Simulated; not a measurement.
Al(AsH2)(Me)(OH) (CH₆AlAsO), SMILES [Al]([AsH2])([OH])[CH3].

The structure is a stationary point at PBE0-D3(BJ)/def2-SVP. The structure was generated by enumeration; whether it is a known compound was not checked. One conformer was computed; it need not be the lowest.

Two levels are set side by side: PBE/def2-SVPD and CAM-B3LYP/def2-SVPD. Energy differences of separate SCF runs at the same geometry; the states with an electron removed or added have multiplicity 2 and 2. Differences are taken from unrounded values.

| quantity | CAM-B3LYP | PBE | PBE minus CAM-B3LYP |
|---|---|---|---|
| vertical ionisation energy (eV) | 9.08 | 8.76 | -0.33 |
| vertical singlet–triplet gap (eV) | 4.94 | 4.50 | -0.44 |
